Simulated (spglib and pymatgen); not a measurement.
KSiH$_{3}$: a form to analyse

The cell below is in an arbitrary setting: basis, origin, orientation and order of atoms are not standard.

```xyz
20
Lattice="8.3064 2.3132 -1.0237 0.3091 9.9360 -2.4928 -2.3791 -1.6393 4.4448" Properties=species:S:1:pos:R:3 pbc="T T T"
H      4.6980     1.6480    -0.2742
H     -0.3616     6.7852     2.0737
H      4.1707     8.6529     0.6931
H      4.3085     5.8698     1.0744
H      3.6179     3.7464     1.2556
H      5.5459     9.6005    -1.8762
H      0.0279     2.5635     0.7251
H      0.7185     4.6869     0.5439
H      4.6218     4.4381    -0.6200
H      0.4747     9.7164    -1.3864
H     -0.2854     3.9951     2.4195
H     -0.9004     8.7688     1.1829
K      4.3041     1.4356     2.5980
K      4.4517     7.0873    -1.5614
K     -0.1153     1.3460     3.3609
K      0.0323     6.9976    -0.7985
Si     2.7185     8.4963     1.1920
Si     1.9270     9.8730    -1.8853
Si     4.9259     4.4813     0.8927
Si    -0.5895     3.9520     0.9068
```

Problem. Find the space group, the conventional cell and the occupied Wyckoff positions.

Solution. Orthorhombic, point group mmm, Pearson symbol oP20; the primitive cell holds 20 atoms. Sites, in one of the equivalent choices of origin:

Space group Pnma (No. 62); a = 8.771 Å, b = 5.301 Å, c = 6.877 Å, α = β = γ = 90.00°

```csv
atom,site,symmetry,x,y,z
K,4c,.m.,0.1857,0.2500,0.1491
Si,4c,.m.,0.0458,0.2500,0.6511
H,8d,1,0.0807,0.0390,0.7993
H,4c,.m.,0.1251,0.7500,0.3044
```

Coordinates from mp-28695 of the Materials Project (computed, not measured). By spglib and pymatgen, symprec 0.01 Å.
